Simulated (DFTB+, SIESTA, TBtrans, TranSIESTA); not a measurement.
**1,4-butanediamine between two Au chains (relaxed at zero bias, lead layers held): electron transport**

Aim: how much does the transmission of 1,4-butanediamine between two Au chains (relaxed at zero bias, lead layers held) hang on the level of theory, and what does each level cost? The current runs along the third cell vector; the first and last atoms are layers of the leads.

Method: PBE, numerical atomic orbitals (DZP), PseudoDojo norm-conserving files converted to PSML; other levels are named step by step, in the first sound run; inputs show where later runs differ, in SIESTA 5.4.2, TranSIESTA 5.4.2, TBtrans 5.4.2, DFTB+ 25.1 and DFTB+ 25.1, with a numpy script.

### 1. Set-up

The cell holds 28 atoms: 10 Au, 2 N, 12 H and 4 C. Its edges and angles: a = 9.000 Å, b = 9.000 Å, c = 33.385 Å, α = 90.0°, β = 90.0°, γ = 90.0°. Regions: left electrode layer, 3 atoms (3 Au); scattering region, 22 atoms (4 Au, 2 N, 12 H and 4 C); right electrode layer, 3 atoms (3 Au). Vacuum lies along a and b. The structure's axis is c.

### 2. Relaxation with the leads held

Contact distances set the coupling to the leads, so they are relaxed before any transport step; the lead layers are held so that they stay copies of the electrode cell.

Input file RELAX.fdf:

```
SystemLabel RELAX
NumberOfAtoms 28
NumberOfSpecies 4
%block ChemicalSpeciesLabel
  1 79 Au
  2 7 N
  3 1 H
  4 6 C
%endblock ChemicalSpeciesLabel
LatticeConstant 1.0 Ang
%block LatticeVectors
  9.000000 0.000000 0.000000
  0.000000 9.000000 0.000000
  0.000000 0.000000 33.385477
%endblock LatticeVectors
AtomicCoordinatesFormat Ang
%block AtomicCoordinatesAndAtomicSpecies
  4.500000 4.500000 1.300000 1
  4.500000 4.500000 3.900000 1
  4.500000 4.500000 6.500000 1
  4.500000 4.500000 9.100000 1
  4.500000 4.500000 11.700000 1
  3.928808 4.500007 13.627132 2
  3.315937 5.313760 13.667049 3
  3.315940 3.686252 13.667061 3
  5.469115 5.382351 14.726945 3
  5.469119 3.617683 14.726956 3
  4.822159 4.500016 14.779491 4
  4.031948 4.500023 16.087310 4
  3.381448 5.382794 16.128581 3
  3.381443 3.617256 16.128585 3
  5.618554 3.617252 17.256894 3
  5.618555 5.382791 17.256896 3
  4.968052 4.500022 17.298168 4
  4.177841 4.500021 18.605987 4
  3.530878 3.617691 18.658524 3
  3.530888 5.382358 18.658531 3
  5.684063 3.686257 19.718416 3
  5.684061 5.313767 19.718432 3
  5.071193 4.500011 19.758345 2
  4.500000 4.500000 21.685477 1
  4.500000 4.500000 24.285477 1
  4.500000 4.500000 26.885477 1
  4.500000 4.500000 29.485477 1
  4.500000 4.500000 32.085477 1
%endblock AtomicCoordinatesAndAtomicSpecies
XC.Functional GGA
XC.Authors PBE
PAO.BasisSize DZP
PAO.EnergyShift 0.01 Ry
PAO.SplitNorm 0.15
Mesh.Cutoff 300 Ry
ElectronicTemperature 800 K
Spin non-polarized
MaxSCFIterations 100
SCF.MustConverge false
SCF.DM.Tolerance 0.0002
SCF.H.Tolerance 0.002 eV
SCF.Mixer.Method Pulay
SCF.Mixer.Weight 0.1
SCF.Mixer.History 10
WriteMullikenPop 1
%block kgrid.MonkhorstPack
  1 0 0 0.0
  0 1 0 0.0
  0 0 3 0.0
%endblock kgrid.MonkhorstPack
MD.TypeOfRun Broyden
MD.Steps 40
MD.MaxForceTol 0.05 eV/Ang
MD.MaxDispl 0.15 Ang
Geometry.Must.Converge false
WriteForces true
WriteMDXmol true
%block Geometry.Constraints
  atom [1 -- 3]
  atom [26 -- 28]
%endblock Geometry.Constraints
```

Launch:

```
$ OMP_NUM_THREADS=1 mpirun -n 2 siesta RELAX.fdf > relax.out
```

What it wrote:

```text
[set-up: chosen lines alone; mixer, timer, moment and ruler lines and repeats of a warning are left out throughout]
                           *  WELCOME TO SIESTA  *
reinit: Reading from file RELAX.fdf
reinit: System Label: RELAX
Semicore shell(s) with  8 electrons included in the valence for Au
%block PAO.Basis                 # Define Basis set
# WARNING: This information might be incomplete!
Au                    5                    # Species label, number of l-shells
 n=5   0   1                         # n, l, Nzeta
   2.437
   1.000
 n=6   0   2                         # n, l, Nzeta
   6.130      4.444
   1.000      1.000
 n=5   1   1                         # n, l, Nzeta
   2.867
   1.000
 n=6   1   1                         # n, l, Nzeta
   6.130
   1.000
 n=5   2   2                         # n, l, Nzeta
   4.668      3.122
   1.000      1.000
N                     2                    # Species label, number of l-shells
 n=2   0   2                         # n, l, Nzeta
   3.944      2.617
   1.000      1.000
 n=2   1   2 P   1                   # n, l, Nzeta, Polarization, NzetaPol
   4.781      3.167
   1.000      1.000
H                     1                    # Species label, number of l-shells
 n=1   0   2 P   1                   # n, l, Nzeta, Polarization, NzetaPol
   5.233      3.529
   1.000      1.000
C                     2                    # Species label, number of l-shells
 n=2   0   2                         # n, l, Nzeta
   4.484      3.048
   1.000      1.000
 n=2   1   2 P   1                   # n, l, Nzeta, Polarization, NzetaPol
   5.436      3.692
   1.000      1.000
%endblock PAO.Basis
siesta: System type = chain
initatomlists: Number of atoms, orbitals, and projectors:     28   328   358
redata: Spin configuration                          = none
redata: Mesh Cutoff                                 =   300.0000 Ry
redata: Max. number of SCF Iter                     =      100
Total number of electrons:   228.000000
siesta: k-grid: Number of k-points = 2
  [ 1 -- 3 ]
  [ 26 -- 28 ]
                        Begin Broyden opt. move =      0
Attempting to read DM from file... Failed...
InitMesh: MESH = 96 x 96 x 360 = 3317760
InitMesh: Mesh cutoff (required, used) =   300.000   314.456 Ry
[...]
iscf     Eharris(eV)        E_KS(eV)     FreeEng(eV)     dDmax    Ef(eV) dHmax(eV)
   scf:    1   -41537.908532   -41641.677773   -41641.849497  2.904764 -1.230177 21.125309
   scf:    2   -41689.547197   -41671.103263   -41671.402627  0.638129 -2.321066 17.423359
   scf:    3   -41688.191546   -41685.010915   -41685.228456  0.478662 -2.783850 14.668164
   scf:    4   -41704.329203   -41699.155872   -41699.373439  1.059978 -4.086913  2.272670
   scf:    5   -41700.314156   -41699.846160   -41699.984128  0.206170 -4.204799  1.381925
   scf:    6   -41700.223169   -41700.094623   -41700.240460  0.084564 -4.117776  0.461116
   scf:    7   -41700.140494   -41700.119051   -41700.270823  0.022958 -4.075625  0.275749
   scf:    8   -41700.133555   -41700.133497   -41700.293916  0.041239 -3.998596  0.239387
   scf:    9   -41700.140428   -41700.138021   -41700.298625  0.012353 -3.998488  0.119831
   scf:   10   -41700.131428   -41700.137069   -41700.297444  0.019164 -4.000647  0.237215
   scf:   11   -41700.143521   -41700.141461   -41700.300314  0.008080 -4.002108  0.031603
   scf:   12   -41700.138026   -41700.139833   -41700.300422  0.003165 -3.998715  0.062396
[... 128 or more further cycles, with the geometry moves between them ...]
   scf:    7   -41700.633031   -41700.633138   -41700.806717  0.000511 -4.108950  0.001712
   scf:    8   -41700.633210   -41700.633174   -41700.806717  0.000064 -4.109052  0.000694
SCF Convergence by DM+H criterion
max |DM_out - DM_in|         :     0.0000637219
max |H_out - H_in|      (eV) :     0.0006937594
SCF cycle converged after 8 iterations
[...]
siesta: E_KS(eV) =           -41700.6332
[...]
Max    0.053981    constrained
[...]
Begin Broyden opt. move =     19
[...]
InitMesh: MESH = 96 x 96 x 360 = 3317760
InitMesh: Mesh cutoff (required, used) =   300.000   314.456 Ry
[...]
iscf     Eharris(eV)        E_KS(eV)     FreeEng(eV)     dDmax    Ef(eV) dHmax(eV)
   scf:    1   -41700.571002   -41700.626784   -41700.804391  0.021931 -4.105549  0.219104
   scf:    2   -41699.162485   -41700.161486   -41700.310506  0.110051 -4.158758  3.025450
   scf:    3   -41700.636239   -41700.632198   -41700.807135  0.102651 -4.111067  0.047761
   scf:    4   -41700.631600   -41700.631978   -41700.807143  0.003920 -4.111895  0.039387
   scf:    5   -41700.631858   -41700.631960   -41700.807236  0.002660 -4.113225  0.026353
   scf:    6   -41700.632251   -41700.632111   -41700.807262  0.000699 -4.113443  0.010664
   scf:    7   -41700.632036   -41700.632074   -41700.807269  0.000300 -4.113767  0.006601
   scf:    8   -41700.632240   -41700.632159   -41700.807273  0.000303 -4.114097  0.001316
   scf:    9   -41700.632065   -41700.632112   -41700.807274  0.000204 -4.114153  0.001066
   scf:   10   -41700.632136   -41700.632124   -41700.807274  0.000044 -4.114168  0.000194
SCF Convergence by DM+H criterion
max |DM_out - DM_in|         :     0.0000442505
max |H_out - H_in|      (eV) :     0.0001936529
SCF cycle converged after 10 iterations
[...]
siesta: E_KS(eV) =           -41700.6321
[...]
Max    0.036616    constrained
[...]
outcoor: Relaxed atomic coordinates (Ang):
[...]
siesta: Final energy (eV):
siesta:  Band Struct. =   -6847.720127
siesta:       Kinetic =   12658.449172
siesta:       Hartree =   31577.233655
siesta:         Edftu =       0.000000
siesta:       Eso     =       0.000000
siesta:    Ext. field =       0.000000
siesta:         Exch. =   -7159.326109
siesta:         Corr. =    -443.122764
siesta:     Bulk bias =       0.000000
siesta:   Exch.-corr. =   -7602.448873
siesta:  Ion-electron =  -76988.034506
siesta:       Ion-ion =   -1345.831571
siesta:       Ekinion =       0.000000
siesta: D3 dispersion =       0.000000
siesta:         Total =  -41700.632124
siesta:         Fermi =      -4.114168
siesta: Atomic forces (eV/Ang):
siesta:      1   -0.017865   -0.000004   -0.115630
siesta:      2    0.009258    0.000001    0.160667
siesta:      3    0.079569    0.000018   -0.705552
siesta:      4   -0.002517   -0.000026    0.021823
siesta:      5   -0.015301    0.000028    0.005502
siesta:      6   -0.029220   -0.003422   -0.005191
siesta:      7   -0.036616   -0.000821   -0.023287
siesta:      8   -0.034677    0.003876   -0.023725
siesta:      9   -0.032884    0.011712   -0.016025
siesta:     10   -0.032592   -0.012339   -0.016037
siesta:     11   -0.019178    0.001105   -0.009663
siesta:     12   -0.026931   -0.000118   -0.000009
siesta:     13   -0.008445    0.001686    0.016649
siesta:     14   -0.008450   -0.001698    0.016669
siesta:     15    0.008368   -0.001693   -0.017235
siesta:     16    0.008346    0.001655   -0.017218
siesta:     17    0.027646   -0.000083    0.000617
siesta:     18    0.016566    0.001087    0.009220
siesta:     19    0.033158   -0.011972    0.015720
siesta:     20    0.033435    0.011371    0.015692
siesta:     21    0.033285    0.005677    0.023611
siesta:     22    0.035270   -0.002546    0.023162
siesta:     23    0.032691   -0.003507    0.006897
siesta:     24    0.015883    0.000014   -0.004866
siesta:     25    0.001430   -0.000037   -0.020459
siesta:     26   -0.078819    0.000020    0.703192
siesta:     27   -0.009252    0.000002   -0.160772
siesta:     28    0.017722   -0.000005    0.115665
siesta: ----------------------------------------
siesta:    Tot   -0.000121   -0.000018   -0.000583
[...]
WARNING: BASIS_ENTHALPY and BASIS_HARRIS_ENTHALPY files are deprecated. They will be removed in future releases.
[...]
Mulliken Atomic Populations:
Atom #   charge [q] valence [e]  Species
     1    -0.013710   19.013710  Au
     2    -0.008977   19.008977  Au
     3    -0.013026   19.013026  Au
     4    -0.149863   19.149863  Au
     5    -0.032642   19.032642  Au
     6     0.326011    4.673989  N
     7    -0.086942    1.086942  H
     8    -0.086915    1.086915  H
     9    -0.158443    1.158443  H
    10    -0.158445    1.158445  H
    11     0.359203    3.640797  C
    12     0.384413    3.615587  C
    13    -0.180325    1.180325  H
    14    -0.180329    1.180329  H
    15    -0.180330    1.180330  H
    16    -0.180327    1.180327  H
    17     0.384417    3.615583  C
    18     0.359164    3.640836  C
    19    -0.158442    1.158442  H
    20    -0.158441    1.158441  H
    21    -0.086898    1.086898  H
    22    -0.086926    1.086926  H
    23     0.326006    4.673994  N
    24    -0.032648   19.032648  Au
    25    -0.149877   19.149877  Au
    26    -0.013006   19.013006  Au
    27    -0.008980   19.008980  Au
    28    -0.013720   19.013720  Au
--------------------
 Total    -0.000000
[...]
Job completed
Job completed
```

Run time: 16 min. Hardware: 2 MPI ranks of Intel Xeon at 2.50GHz (Skylake/Cascade Lake), shared host; peak memory 0.91 GiB.

Step by step:

```csv
step,energy less that of the first step (eV)
1,0.0000
2,-0.3224
3,-0.3884
4,-0.4243
5,-0.4417
6,-0.4613
7,-0.4686
8,-0.4793
9,-0.4823
10,-0.4882
11,-0.4944
12,-0.4977
13,-0.4964
14,-0.4931
15,-0.4929
16,-0.4950
17,-0.4960
18,-0.4954
19,-0.4931
```

The atoms that moved most (Å):

```csv
atom,dx,dy,dz,length
Au5,0.056,0.000,-0.142,0.153
Au24,-0.056,0.000,0.141,0.152
H10,-0.003,-0.011,-0.074,0.075
H19,0.003,-0.011,0.074,0.075
H9,-0.003,0.011,-0.074,0.075
H20,0.003,0.011,0.074,0.075
H22,0.065,0.018,0.021,0.070
H21,0.065,-0.018,0.021,0.070
```

Final coordinates:

```xyz
28
Lattice="9.0000 0.0000 0.0000 0.0000 9.0000 0.0000 0.0000 0.0000 33.3855" Properties=species:S:1:pos:R:3
Au    4.5000    4.5000    1.3000
Au    4.5000    4.5000    3.9000
Au    4.5000    4.5000    6.5000
Au    4.5415    4.5000    9.0595
Au    4.5563    4.5000   11.5582
N     3.8687    4.5001   13.6039
H     3.2514    5.3313   13.6455
H     3.2515    3.6687   13.6455
H     5.4662    5.3937   14.6528
H     5.4662    3.6063   14.6527
C     4.8025    4.5000   14.7497
C     4.0412    4.5000   16.0808
H     3.3677    5.3953   16.1115
H     3.3676    3.6047   16.1115
H     5.6323    3.6048   17.2740
H     5.6323    5.3953   17.2740
C     4.9588    4.5000   17.3045
C     4.1976    4.5000   18.6356
H     3.5338    3.6064   18.7327
H     3.5338    5.3937   18.7326
H     5.7486    3.6686   19.7398
H     5.7487    5.3314   19.7398
N     5.1313    4.5001   19.7813
Au    4.4435    4.5000   21.8269
Au    4.4580    4.5000   24.3257
Au    4.5000    4.5000   26.8855
Au    4.5000    4.5000   29.4855
Au    4.5000    4.5000   32.0855
```

Numbers from this step:

| Property | Result |
| --- | --- |
| free energy | -41700.8073 eV |
| Fermi energy | -4.114 eV |
| orbitals | 328 |
| largest force component on a free atom | 0.03662 eV/Å |
| geometry steps | 20 |

The path lists 19 of the run's 20 geometries; the energy of the last one is missing from the table. From the first geometry to the last the energy changes by -0.492 eV.

### 3. Bulk run of the lead

This step: PBE, numerical atomic orbitals (DZP), PseudoDojo norm-conserving files converted to PSML; periodic bulk run (SIESTA 5.4.2).

System of this step: principal layer of the lead. The cell holds 3 atoms: 3 Au. Cell: a = 9.000 Å, b = 9.000 Å, c = 7.800 Å, α = 90.0°, β = 90.0°, γ = 90.0°. Vacuum lies along a and b. The structure's axis is c.

First the electrode alone: a periodic run of one principal layer, saved for the self-energies. Its Fermi level is the reference for all that follows.

Input file ELEC.fdf:

```
SystemLabel ELEC
NumberOfAtoms 3
NumberOfSpecies 4
%block ChemicalSpeciesLabel
  1 79 Au
  2 7 N
  3 1 H
  4 6 C
%endblock ChemicalSpeciesLabel
LatticeConstant 1.0 Ang
%block LatticeVectors
  9.000000 0.000000 0.000000
  0.000000 9.000000 0.000000
  0.000000 0.000000 7.800000
%endblock LatticeVectors
AtomicCoordinatesFormat Ang
%block AtomicCoordinatesAndAtomicSpecies
  4.500000 4.500000 1.300000 1
  4.500000 4.500000 3.900000 1
  4.500000 4.500000 6.500000 1
%endblock AtomicCoordinatesAndAtomicSpecies
XC.Functional GGA
XC.Authors PBE
PAO.BasisSize DZP
PAO.EnergyShift 0.01 Ry
PAO.SplitNorm 0.15
Mesh.Cutoff 300 Ry
ElectronicTemperature 300 K
Spin non-polarized
MaxSCFIterations 200
SCF.MustConverge true
SCF.DM.Tolerance 0.0001
SCF.H.Tolerance 0.001 eV
SCF.Mixer.Method Pulay
SCF.Mixer.Weight 0.1
SCF.Mixer.History 10
WriteMullikenPop 1
%block kgrid.MonkhorstPack
  1 0 0 0.0
  0 1 0 0.0
  0 0 40 0.0
%endblock kgrid.MonkhorstPack
Diag.ParallelOverK true
TS.HS.Save true
TS.DE.Save true
```

Launch:

```
$ OMP_NUM_THREADS=1 mpirun -n 2 siesta ELEC.fdf > dzp.lead.out
```

What it wrote:

```text
[set-up: chosen lines alone; mixer, timer, moment and ruler lines and repeats of a warning are left out throughout]
                           *  WELCOME TO SIESTA  *
reinit: Reading from file ELEC.fdf
reinit: System Label: ELEC
Semicore shell(s) with  8 electrons included in the valence for Au
%block PAO.Basis                 # Define Basis set
# WARNING: This information might be incomplete!
Au                    5                    # Species label, number of l-shells
 n=5   0   1                         # n, l, Nzeta
   2.437
   1.000
 n=6   0   2                         # n, l, Nzeta
   6.130      4.444
   1.000      1.000
 n=5   1   1                         # n, l, Nzeta
   2.867
   1.000
 n=6   1   1                         # n, l, Nzeta
   6.130
   1.000
 n=5   2   2                         # n, l, Nzeta
   4.668      3.122
   1.000      1.000
N                     2                    # Species label, number of l-shells
 n=2   0   2                         # n, l, Nzeta
   3.944      2.617
   1.000      1.000
 n=2   1   2 P   1                   # n, l, Nzeta, Polarization, NzetaPol
   4.781      3.167
   1.000      1.000
H                     1                    # Species label, number of l-shells
 n=1   0   2 P   1                   # n, l, Nzeta, Polarization, NzetaPol
   5.233      3.529
   1.000      1.000
C                     2                    # Species label, number of l-shells
 n=2   0   2                         # n, l, Nzeta
   4.484      3.048
   1.000      1.000
 n=2   1   2 P   1                   # n, l, Nzeta, Polarization, NzetaPol
   5.436      3.692
   1.000      1.000
%endblock PAO.Basis
siesta: System type = chain
initatomlists: Number of atoms, orbitals, and projectors:      3    57    75
redata: Spin configuration                          = none
redata: Mesh Cutoff                                 =   300.0000 Ry
redata: Max. number of SCF Iter                     =      200
Total number of electrons:    57.000000
siesta: k-grid: Number of k-points = 21
Attempting to read DM from file... Failed...
InitMesh: MESH = 96 x 96 x 90 = 829440
InitMesh: Mesh cutoff (required, used) =   300.000   314.456 Ry
[...]
iscf     Eharris(eV)        E_KS(eV)     FreeEng(eV)     dDmax    Ef(eV) dHmax(eV)
   scf:    1   -12036.651964   -12069.793322   -12069.800829  2.848698 -1.172447 18.650198
   scf:    2   -12085.591232   -12078.174065   -12078.185500  0.502005 -2.370874 13.210020
   scf:    3   -12088.149033   -12086.633896   -12086.642522  1.531197 -5.346109  0.903008
   scf:    4   -12086.679911   -12086.687091   -12086.702963  0.134596 -5.117429  0.356707
   scf:    5   -12086.693511   -12086.691547   -12086.706920  0.034864 -5.230341  0.045730
   scf:    6   -12086.691497   -12086.691522   -12086.706924  0.000491 -5.233473  0.051174
   scf:    7   -12086.691103   -12086.691398   -12086.707091  0.008852 -5.222882  0.012846
   scf:    8   -12086.691464   -12086.691432   -12086.707098  0.001050 -5.224969  0.005352
mix: Pulay -- inversion failed, > SVD [rank/size] 4 / 7
   scf:    9   -12086.691456   -12086.691444   -12086.707100  0.000310 -5.225494  0.002673
   scf:   10   -12086.691446   -12086.691445   -12086.707100  0.000037 -5.225559  0.002410
   scf:   11   -12086.691448   -12086.691447   -12086.707100  0.000043 -5.225630  0.002093
   scf:   12   -12086.691455   -12086.691451   -12086.707100  0.000134 -5.225811  0.001113
   scf:   13   -12086.691459   -12086.691455   -12086.707100  0.000148 -5.226106  0.000018
   scf:   14   -12086.691455   -12086.691455   -12086.707100  0.000002 -5.226103  0.000007
SCF Convergence by DM+H criterion
max |DM_out - DM_in|         :     0.0000015187
max |H_out - H_in|      (eV) :     0.0000069674
SCF cycle converged after 14 iterations
[...]
siesta: E_KS(eV) =           -12086.6915
[...]
Max    0.000000    constrained
[...]
siesta: Final energy (eV):
siesta:  Band Struct. =   -1935.835544
siesta:       Kinetic =    3495.393377
siesta:       Hartree =    8542.808916
siesta:         Edftu =       0.000000
siesta:       Eso     =       0.000000
siesta:    Ext. field =       0.000000
siesta:         Exch. =   -2005.524824
siesta:         Corr. =    -120.420155
siesta:     Bulk bias =       0.000000
siesta:   Exch.-corr. =   -2125.944979
siesta:  Ion-electron =  -20992.085600
siesta:       Ion-ion =   -1006.863170
siesta:       Ekinion =       0.000000
siesta: D3 dispersion =       0.000000
siesta:         Total =  -12086.691455
siesta:         Fermi =      -5.226103
[...]
WARNING: BASIS_ENTHALPY and BASIS_HARRIS_ENTHALPY files are deprecated. They will be removed in future releases.
[...]
Mulliken Atomic Populations:
Atom #   charge [q] valence [e]  Species
     1    -0.000000   19.000000  Au
     2     0.000000   19.000000  Au
     3     0.000000   19.000000  Au
--------------------
 Total     0.000000
[...]
Job completed
Job completed
```

Run time: 21 s. Hardware: 2 MPI ranks; peak memory 0.49 GiB.

Numbers from this step:

- free energy: -12086.7071 eV
- Fermi energy: -5.226 eV
- orbitals: 57
- largest coupling past the next principal layer: 0 eV

SIESTA lists orbital radii in bohr. The longest on the lead's atoms, 6.13 bohr, is 3.24 Å, so two such orbitals overlap up to 6.49 Å; the nearest atoms of layers two apart are 10.40 Å apart. The projectors of the pseudopotentials let the Hamiltonian reach a little farther than the overlap.

A principal layer may touch only the next one. The stored Hamiltonian has no element past the next layer.

[end of part 1 of 4]

[Logs are printed without paths, hosts, clocks, repeated set-up lines and the standing remarks that a program may print on its own settings, such as how far it seeks lower states.]

[Hosts, paths, dates, database ids (printed as entryN), source tags and the programs' standing remarks are cut or masked in the printed files.]

[The hand estimate by Mott's formula is printed only where it lies within 25 % of the full integral.]
